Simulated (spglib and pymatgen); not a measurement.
Y5Si3C: one structure

Y₅Si₃C: hexagonal, a = 8.4504 Å, b = 8.4504 Å, c = 6.4667 Å, α = 90.00°, β = 90.00°, γ = 120.00°.

Task: Give the spacings of the planes (013) and (302) and the angle between them.

Result: d(013) = 2.068 Å, d(302) = 1.947 Å, angle between normals 46.3°; both lie in the zone [2 9 -3].

Task: Compute d for (3 -2 1) and (3 1 -1) and their interplanar angle.

Result: d(3 -2 1) = 2.543 Å, d(3 1 -1) = 1.937 Å, angle between normals 67.2°; both lie in the zone [169].

Task: Give the spacings of the planes (-1 3 2) and (121) and the angle between them.

Result: d(-1 3 2) = 2.102 Å, d(121) = 2.543 Å, angle between normals 36.4°; both lie in the zone [-1 3 -5].

The structure is the DFT-relaxed one (GGA, GGA+U or r2SCAN) of Materials Project entry mp-1188646. By spglib and pymatgen, symprec 0.01 Å.
